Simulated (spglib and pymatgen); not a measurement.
## BaH$_{4}$(IO)$_{2}$: a form to analyse

```cif
data_H16Ba4I8O8
_chemical_formula_sum 'Ba4 H16 I8 O8'
_space_group_name_H-M_alt 'C2/c'
_space_group_IT_number 15
_space_group_name_Hall '-C 2yc'
_cell_length_a 11.11093
_cell_length_b 7.65990
_cell_length_c 8.80088
_cell_angle_alpha 90.000
_cell_angle_beta 110.961
_cell_angle_gamma 90.000
loop_
_atom_site_label
_atom_site_type_symbol
_atom_site_symmetry_multiplicity
_atom_site_Wyckoff_symbol
_atom_site_fract_x
_atom_site_fract_y
_atom_site_fract_z
_atom_site_occupancy
Ba1 Ba 4 e 0.00000 0.40434 0.25000 1
H1 H 8 f 0.07357 0.21304 0.61333 1
H2 H 8 f 0.42364 0.29615 0.05190 1
I1 I 8 f 0.20815 0.01798 0.35078 1
O1 O 8 f 0.49560 0.21788 0.05524 1
```

Q: Which lines does a powder of this crystal give with Cu Kα radiation (λ = 1.54184 Å)?

A: Simulated powder pattern, Cu Kα, λ = 1.54184 Å (kinematic, ideal powder, no thermal factors, no anomalous dispersion; the 30 strongest lines at most, above 1 %, up to 2θ = 90°):

| 2θ (°) | d (Å) | I/Imax (%) | hkl |
|---|---|---|---|
| 14.37 | 6.162 | 12 | (110) |
| 16.04 | 5.526 | 25 | (-1 1 1) |
| 21.63 | 4.109 | 31 | (002) |
| 22.28 | 3.990 | 23 | (-2 0 2) |
| 23.22 | 3.830 | 54 | (020) |
| 23.33 | 3.813 | 36 | (-1 1 2) |
| 28.31 | 3.152 | 88 | (310) |
| 28.55 | 3.126 | 100 | (112) |
| 28.70 | 3.111 | 20 | (-2 2 1) |
| 28.98 | 3.081 | 39 | (220) |
| 29.56 | 3.022 | 98 | (-3 1 2) |
| 31.94 | 2.802 | 16 | (022) |
| 32.40 | 2.763 | 12 | (-2 2 2) |
| 32.83 | 2.728 | 13 | (-1 1 3) |
| 33.15 | 2.703 | 21 | (221) |
| 34.58 | 2.594 | 25 | (400) |
| 36.96 | 2.432 | 21 | (-1 3 1) |
| 40.87 | 2.208 | 25 | (-1 3 2) |
| 41.06 | 2.198 | 28 | (-2 0 4) |
| 47.69 | 1.907 | 15 | (402) |
| 47.70 | 1.907 | 20 | (-2 2 4) |
| 49.32 | 1.848 | 14 | (-6 0 2) |
| 49.67 | 1.836 | 19 | (114) |
| 50.82 | 1.796 | 15 | (240) |
| 51.57 | 1.772 | 14 | (-5 1 4) |
| 53.69 | 1.707 | 16 | (422) |
| 55.20 | 1.664 | 14 | (-6 2 2) |
| 58.57 | 1.576 | 12 | (242)+(-4 4 1) |
| 63.98 | 1.455 | 13 | (710) |
| 64.40 | 1.447 | 12 | (-1 5 2) |

The structure is the DFT-relaxed one (GGA, GGA+U or r2SCAN) of Materials Project entry mp-24090. Analysis: spglib and pymatgen, 0.01 Å.
